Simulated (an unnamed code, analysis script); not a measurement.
## Stoner picture of MnAs

Wanted: E(M), the field that holds each moment, and the spin susceptibility of MnAs.

Main program and level: unnamed code; PBE, PAW set soft_2.

Experimental background.

For MnAs, hexagonal NiAs-type (stoichiometric single crystal from earlier work, 0 K), “Tunable Second-Order Structural Transition in As-Deficient MnAs” (2024, arxiv:2408.07781) quotes earlier work: moment (saturation moment per Mn at 0 K, earlier single crystal) 3.4 ± 0.03 μB [literature value quoted from ref. [15]; 0 K value is necessarily extrapolated].

Most raw output is cut from this account.

The database entry behind the starting cell differs from later determinations by our own check (0.1 to 0.3 % short, probably kX units), so it need not match the best structure at ambient conditions.

**1. The starting structure**

It takes space group P6_3/mmc (No. 194, hexagonal). The conventional cell has a = 3.710 Å, b = 3.710 Å, c = 5.691 Å, α = 90.00°, β = 90.00°, γ = 120.00°. Mn has 6 As at 2.57 Å and 2 Mn at 2.85 Å nearest. As has 6 Mn at 2.57 Å nearest. Farther neighbours are not listed.

The cell of this run holds 4 atoms, 2 of them with a starting moment; values «a cell» refer to the cell of the run in question.

**2. Starting state**

A collinear run comes first: it shows whether moments survive, and how large they are.

File input.yaml:

```yaml
crystal:
  lattice:
    - [3.71, 0.0, 0.0]
    - [-1.855, 3.212954248, 0.0]
    - [0.0, 0.0, 5.691]
  atoms:
    - { symbol: Mn, position: [0.0, 0.0, 0.0], spin: 3.5 }
    - { symbol: Mn, position: [0.0, 0.0, 0.5], spin: 3.5 }
    - { symbol: As, position: [0.3333333333, 0.6666666667, 0.25] }
    - { symbol: As, position: [0.6666666667, 0.3333333333, 0.75] }
magnetization:
  spin_polarized: true
kpoints:
  mp_grid: { grid: [10, 10, 6] }
hamiltonian:
  xc: pbe
scf:
  occupations: { method: fermi_dirac, width: 0.05 }
  max_iter: 120
  convergence: { dr2_threshold: 1.0e-08 }
output:
  write_density: true
  write_potential: true
  elf: true
  volumetric_format: npy
```

The run is started by

```console
$ dft run input.yaml --threads 1 --pin off --max-ram 2560MiB --backend cpu --events-out ev --progress --plain --runs-dir out
```

Wall time 51 s (1 thread of Arm Neoverse N1, shared host); peak memory 0.5 GiB.

Spin moment in the atom's sphere by atom:

| atom | spin moment in the atom's sphere (μB) |
| --- | --- |
| Mn1 | 3.15 |
| Mn2 | 3.15 |
| As3 | -0.12 |
| As4 | -0.12 |

Tables count atoms from 1; parts of the log count from 0.

The run ends ferromagnetic on the main sites, with smaller opposed moments on others, with a net moment of 6.27 μB a cell. Only this order was typed.

Spin density in the ac plane at fractional y = 0.000, with atoms of Mn within 0.2 Å of it.

Ten even steps from '_' (0.0 e/Å³) to '@' (5.9 e/Å³), each cell a mean:
```
##==..__________________::++
::..______________________..
____________________________
____________________________
____________________________
____________________________
____________________________
____________________________
--::____________________..::
%%++..__________________::**
@@++::__________________::**
==::..__________________..--
..________________________..
____________________________
____________________________
____________________________
____________________________
____________________________
....______________________..
++--..__________________..==
@@**::__________________::##
```
Columns run along a (3.7 Å), rows up along c (5.7 Å). Atoms in or near the plane, at fractional coordinates: Mn at (0.00, 0.00), Mn at (0.00, 0.50).

Valence density in the ac plane at fractional y = 0.000, with atoms of Mn within 0.2 Å of it. It is the smooth field of the valence electrons, not physical close to the nuclei.

Ten steps, logarithmic in the rise over the least value, from '0' (0 e/Å³) to '9' (26 e/Å³), each cell a mean:
```
98620000001368
76410000000246
43210000000123
11000011000001
00000111100000
00000011100000
11100000000011
43210000000124
87410000000257
98620000001379
98620000001479
87520000000357
54310000000135
21100000000012
00000011100000
00000111100000
10000011100001
22100000000112
65310000000245
98520000001368
99620000001479
```
Columns run along a (3.7 Å), rows up along c (5.7 Å). Atoms in or near the plane, at fractional coordinates: Mn at (0.00, 0.00), Mn at (0.00, 0.50).

ELF in the ac plane at fractional y = 0.000, with atoms of Mn within 0.2 Å of it. It is the smooth field of the valence electrons, not physical close to the nuclei.

Values, 21 rows by 14 columns, each cell a mean:
```
0.83 0.74 0.50 0.22 0.16 0.23 0.28 0.29 0.27 0.21 0.15 0.29 0.57 0.77
0.64 0.53 0.32 0.17 0.22 0.34 0.40 0.41 0.39 0.31 0.19 0.20 0.37 0.57
0.33 0.27 0.18 0.20 0.35 0.48 0.52 0.52 0.51 0.45 0.31 0.18 0.19 0.29
0.18 0.18 0.21 0.35 0.49 0.56 0.56 0.56 0.57 0.55 0.46 0.30 0.20 0.18
0.25 0.26 0.32 0.44 0.55 0.58 0.57 0.56 0.57 0.58 0.53 0.40 0.30 0.26
0.23 0.24 0.30 0.43 0.54 0.58 0.57 0.56 0.57 0.58 0.52 0.38 0.28 0.24
0.19 0.18 0.19 0.31 0.46 0.55 0.56 0.56 0.56 0.53 0.43 0.26 0.18 0.18
0.38 0.30 0.19 0.19 0.32 0.46 0.51 0.51 0.50 0.43 0.29 0.17 0.21 0.33
0.71 0.60 0.37 0.18 0.19 0.30 0.36 0.37 0.35 0.27 0.17 0.22 0.43 0.64
0.86 0.77 0.54 0.23 0.16 0.22 0.26 0.27 0.25 0.20 0.15 0.32 0.60 0.80
0.88 0.79 0.56 0.25 0.15 0.21 0.25 0.25 0.24 0.19 0.15 0.33 0.63 0.82
0.75 0.65 0.42 0.19 0.18 0.28 0.34 0.35 0.32 0.25 0.17 0.24 0.48 0.68
0.50 0.40 0.24 0.17 0.27 0.41 0.46 0.47 0.45 0.38 0.24 0.17 0.27 0.43
0.21 0.18 0.17 0.27 0.43 0.53 0.55 0.55 0.55 0.52 0.40 0.23 0.17 0.19
0.21 0.22 0.27 0.41 0.53 0.58 0.57 0.56 0.57 0.57 0.51 0.36 0.25 0.21
0.26 0.28 0.33 0.45 0.55 0.59 0.57 0.56 0.57 0.58 0.54 0.41 0.32 0.27
0.19 0.19 0.24 0.38 0.51 0.57 0.57 0.56 0.57 0.56 0.48 0.33 0.22 0.19
0.26 0.21 0.17 0.24 0.40 0.51 0.54 0.54 0.54 0.49 0.36 0.20 0.17 0.22
0.56 0.45 0.27 0.17 0.25 0.38 0.44 0.45 0.43 0.35 0.22 0.18 0.31 0.49
0.80 0.70 0.47 0.21 0.17 0.25 0.30 0.31 0.29 0.23 0.16 0.27 0.53 0.73
0.89 0.80 0.57 0.25 0.15 0.20 0.24 0.24 0.23 0.18 0.15 0.34 0.64 0.83
```
Columns run along a (3.7 Å), rows up along c (5.7 Å). Atoms in or near the plane, at fractional coordinates: Mn at (0.00, 0.00), Mn at (0.00, 0.50).

**3. Denser mesh**

Levels at the Fermi energy are partly filled, so moments and energy differences can hang on the k-mesh, and the state is solved again on a denser one.

input.yaml, the sections that differ from step 2:

```yaml
crystal:
  lattice:
    - [3.71, 0.0, 0.0]
    - [-1.855, 3.212954248, 0.0]
    - [0.0, 0.0, 5.691]
  atoms:
    - { symbol: Mn, position: [0.0, 0.0, 0.0], spin: 3.15 }
    - { symbol: Mn, position: [0.0, 0.0, 0.5], spin: 3.15 }
    - { symbol: As, position: [0.3333333333, 0.6666666667, 0.25] }
    - { symbol: As, position: [0.6666666667, 0.3333333333, 0.75] }
kpoints:
  mp_grid: { grid: [12, 12, 7] }
basis:
  ecutwfc: 420.0
checkpoint:
  read: start
  write: ck
  compress: false
  write_wavefunctions: false
  write_every: 100000
# magnetization, hamiltonian, scf: as in step 2
# output: removed
```

The run is started by

```console
$ dft run input.yaml --threads 2 --pin off --max-ram 5120MiB --backend cpu --events-out ev --progress --plain --runs-dir out
```

It took 17 s on 2 threads; peak memory 0.54 GiB.

Spin moment in the atom's sphere by atom:

| atom | spin moment in the atom's sphere (μB) |
| --- | --- |
| Mn1 | 3.14 |
| Mn2 | 3.14 |
| As3 | -0.13 |
| As4 | -0.13 |

The run ends ferromagnetic on the main sites, with smaller opposed moments on others, with a net moment of 6.25 μB a cell, against 6.27 μB on the first mesh.

**4. The non-magnetic reference**

The state without spin is the zero of E(M).

input.yaml, the sections that differ from step 3:

```yaml
crystal:
  lattice:
    - [3.71, 0.0, 0.0]
    - [-1.855, 3.212954248, 0.0]
    - [0.0, 0.0, 5.691]
  atoms:
    - { symbol: Mn, position: [0.0, 0.0, 0.0] }
    - { symbol: Mn, position: [0.0, 0.0, 0.5] }
    - { symbol: As, position: [0.3333333333, 0.6666666667, 0.25] }
    - { symbol: As, position: [0.6666666667, 0.3333333333, 0.75] }
# kpoints, hamiltonian, scf, basis: as in step 3
# magnetization: removed
# checkpoint: removed
```

The run is started by

```console
$ dft run input.yaml --threads 1 --pin off --max-ram 2560MiB --backend cpu --events-out ev --progress --plain --runs-dir out
```

Elapsed: 15 s, on 1 thread; peak memory 0.4 GiB.

The free collinear run lies 1587 meV below it.

**5. Without spin, levels printed**

Edit input.yaml of step 4 so:

```diff
@@ -20 +20,3 @@
   ecutwfc: 420.0
+output:
+  eigenvalues: true
```

The job ended after 14 s (1 thread; peak memory 0.4 GiB).

**6. Total moment fixed at 0.903 μB**

Two Fermi levels, one a spin, hold the total moment exactly, which reaches states that a free run would leave.

input.yaml, the sections that differ from step 5:

```yaml
crystal:
  lattice:
    - [3.71, 0.0, 0.0]
    - [-1.855, 3.212954248, 0.0]
    - [0.0, 0.0, 5.691]
  atoms:
    - { symbol: Mn, position: [0.0, 0.0, 0.0], spin: 0.4515 }
    - { symbol: Mn, position: [0.0, 0.0, 0.5], spin: 0.4515 }
    - { symbol: As, position: [0.3333333333, 0.6666666667, 0.25] }
    - { symbol: As, position: [0.6666666667, 0.3333333333, 0.75] }
magnetization:
  spin_polarized: true
  initial_magnetization: 0.903
  spin_locking: { lock_magnetization: hard }
# kpoints, hamiltonian, scf, basis: as in step 5
# output: removed
```

Run time: 11 min. Hardware: 1 thread; peak memory 1.7 GiB.

The energy is -1405 meV from the state without spin, and the largest site carries 3.29 μB, while atom no. 1 (Mn) stands against the total with -2.6 μB.

**7. Total moment fixed at 1.805 μB**

input.yaml, the sections that differ from step 6:

```yaml
crystal:
  lattice:
    - [3.71, 0.0, 0.0]
    - [-1.855, 3.212954248, 0.0]
    - [0.0, 0.0, 5.691]
  atoms:
    - { symbol: Mn, position: [0.0, 0.0, 0.0], spin: 0.9025 }
    - { symbol: Mn, position: [0.0, 0.0, 0.5], spin: 0.9025 }
    - { symbol: As, position: [0.3333333333, 0.6666666667, 0.25] }
    - { symbol: As, position: [0.6666666667, 0.3333333333, 0.75] }
magnetization:
  spin_polarized: true
  initial_magnetization: 1.805
  spin_locking: { lock_magnetization: hard }
# kpoints, hamiltonian, scf, basis: as in step 6
```

Wall time 9.7 min (1 thread); peak memory 1.6 GiB.

The energy is -1247 meV from the state without spin, and the largest site carries 3.45 μB, while atom no. 1 (Mn) stands against the total with -1.9 μB.

**8. Total moment fixed at 4.513 μB**

input.yaml, the sections that differ from step 7:

```yaml
crystal:
  lattice:
    - [3.71, 0.0, 0.0]
    - [-1.855, 3.212954248, 0.0]
    - [0.0, 0.0, 5.691]
  atoms:
    - { symbol: Mn, position: [0.0, 0.0, 0.0], spin: 2.2565 }
    - { symbol: Mn, position: [0.0, 0.0, 0.5], spin: 2.2565 }
    - { symbol: As, position: [0.3333333333, 0.6666666667, 0.25] }
    - { symbol: As, position: [0.6666666667, 0.3333333333, 0.75] }
magnetization:
  spin_polarized: true
  initial_magnetization: 4.513
  spin_locking: { lock_magnetization: hard }
# kpoints, hamiltonian, scf, basis: as in step 7
```

Wall time 56 s (1 thread); peak memory 0.54 GiB.

The energy is -1263 meV from the state without spin, and the largest site carries 2.40 μB, while atom no. 3 (As) stands against the total with -0.16 μB.

**9. Total moment fixed at 8.123 μB**

input.yaml, the sections that differ from step 8:

```yaml
crystal:
  lattice:
    - [3.71, 0.0, 0.0]
    - [-1.855, 3.212954248, 0.0]
    - [0.0, 0.0, 5.691]
  atoms:
    - { symbol: Mn, position: [0.0, 0.0, 0.0], spin: 4.0615 }
    - { symbol: Mn, position: [0.0, 0.0, 0.5], spin: 4.0615 }
    - { symbol: As, position: [0.3333333333, 0.6666666667, 0.25] }
    - { symbol: As, position: [0.6666666667, 0.3333333333, 0.75] }
magnetization:
  spin_polarized: true
  initial_magnetization: 8.123
  spin_locking: { lock_magnetization: hard }
# kpoints, hamiltonian, scf, basis: as in step 8
```

It took 46 s on 1 thread; peak memory 0.54 GiB.

The energy is -934 meV from the state without spin, and the largest site carries 3.72 μB.

5 more runs differ from these in the same keys alone and are tabled below.

**10. No field, tight threshold**

A field gives a second route to the same curve. A thousand tesla shift each spin by 58 meV, and the threshold is tightened so that small induced moments are resolved.

File input.yaml:

```yaml
crystal:
  lattice:
    - [3.71, 0.0, 0.0]
    - [-1.855, 3.212954248, 0.0]
    - [0.0, 0.0, 5.691]
  atoms:
    - { symbol: Mn, position: [0.0, 0.0, 0.0], spin: 3.14 }
    - { symbol: Mn, position: [0.0, 0.0, 0.5], spin: 3.14 }
    - { symbol: As, position: [0.3333333333, 0.6666666667, 0.25] }
    - { symbol: As, position: [0.6666666667, 0.3333333333, 0.75] }
magnetization:
  spin_polarized: true
kpoints:
  mp_grid: { grid: [12, 12, 7] }
hamiltonian:
  xc: pbe
scf:
  occupations: { method: fermi_dirac, width: 0.05 }
  max_iter: 120
  convergence: { dr2_threshold: 1.0e-10 }
basis:
  ecutwfc: 420.0
```

It took 59 s on 1 thread; peak memory 0.56 GiB.

The net moment is 6.25 μB a cell.

**11. Field of 1500 T**

Edit input.yaml of step 10 so:

```diff
@@ -12,2 +12,3 @@
   spin_polarized: true
+  magnetic_field: 1500.0
 kpoints:
```

Elapsed: 43 s, on 1 thread; peak memory 0.53 GiB.

The net moment is 6.53 μB a cell.

The other 2 runs of this kind were made alike; their results stand in the table below.

**12. Analysis**

The energy less the state without spin by total moment:

| total moment (μB/cell) | energy less the state without spin (meV/cell) |
| --- | --- |
| 0.00 | 0 |
| 0.90 | -1405 |
| 1.80 | -1247 |
| 2.71 | -953 |
| 3.61 | -958 |
| 4.51 | -1263 |
| 5.42 | -1499 |
| 6.32 | -1587 |
| 7.22 | -1440 |
| 8.12 | -934 |

The field that holds a moment is half the difference of the two Fermi levels over μB.

Field that holds the moment against total moment:

| total moment (μB/cell) | field that holds the moment (T) |
| --- | --- |
| 0.90 | 1940 |
| 1.80 | 4358 |
| 2.71 | 6767 |
| 3.61 | -6017 |
| 4.51 | -5465 |
| 5.42 | -3361 |
| 6.32 | 331 |
| 7.22 | 5469 |
| 8.12 | 14814 |

Site moments:

| total (μB) | Mn no. 1 (μB) | Mn no. 2 (μB) | As no. 3 (μB) | As no. 4 (μB) |
| --- | --- | --- | --- | --- |
| 0.903 | -2.562 | 3.286 | 0.0276 | 0.0276 |
| 1.805 | -1.902 | 3.447 | 0.0272 | 0.0272 |
| 2.708 | 3.466 | -0.994 | 0.0045 | 0.0045 |
| 3.61 | 1.964 | 1.964 | -0.1469 | -0.1469 |
| 4.513 | 2.404 | 2.404 | -0.1568 | -0.1568 |
| 5.416 | 2.815 | 2.815 | -0.1538 | -0.1538 |
| 6.318 | 3.169 | 3.169 | -0.122 | -0.122 |
| 7.221 | 3.468 | 3.468 | -0.0628 | -0.0628 |
| 8.123 | 3.715 | 3.715 | 0.0226 | 0.0226 |

The total moment by field:

| field (T) | total moment (μB/cell) |
| --- | --- |
| 0 | 6.25 |
| 300 | 6.31 |
| 600 | 6.37 |
| 1500 | 6.53 |

The curve does not join the state without spin smoothly (the slope dE/dM at the first moment does not lead to it, since local moments or a jump lie between), so that state is only the zero of energy, and no Stoner or Landau analysis is made.

**13. Results**

- state of the free run: ferromagnetic
- net moment of the free run: 6.25 μB
- energy of the free run from the state without spin: -1587 meV a cell
- lowest of the fixed moments tried: M = 6.318 μB, -1587 meV
- dM/dB between 0 and 300 T: 0.209 μB a cell per 1000 T

**Reading.** At this level the system is magnetic: the free run keeps 3.14 μB on the largest site. No other order was typed. Among the fixed moments, E(M) falls 1587 meV below the state without spin and is lowest near 6.318 μB on this grid. The field acts on spins alone. The 13 fixed-moment and field runs took 40 min of wall time, added up. Computed site moments are spin alone, inside a sphere; measured ones hold the orbital part and are lowered by fluctuations. Where the measured value is a saturation moment an atom, the cell's net moment is the closer match: 3.12 μB a magnetic atom. Energies are free energies at a smearing of 0.05 eV, and with partly filled levels differences shift, at times strongly, as the smearing goes to zero.

Comparison with the measured values:

| quantity | measured | PBE, PAW set soft_2 |
| --- | --- | --- |
| moment (Mn) (μB) | 3.4 | 3.14 (-7.5 %) |

Measured values from arxiv:2408.07781 (2024).

How well it matches: The moment is off by -7.5 %. No cell relaxation is part of this session.

[Logs and program files are shortened in this print: banners, set-up blocks, solver, clock and traceback lines can be left out without a mark of their own.]

[Logs are printed without paths, hosts, clocks, repeated set-up lines and the standing remarks that a program may print on its own settings, such as how far it seeks lower states.]

[Hosts, paths, dates, database ids (printed as entryN), source tags and the programs' standing remarks are cut or masked in the printed files.]
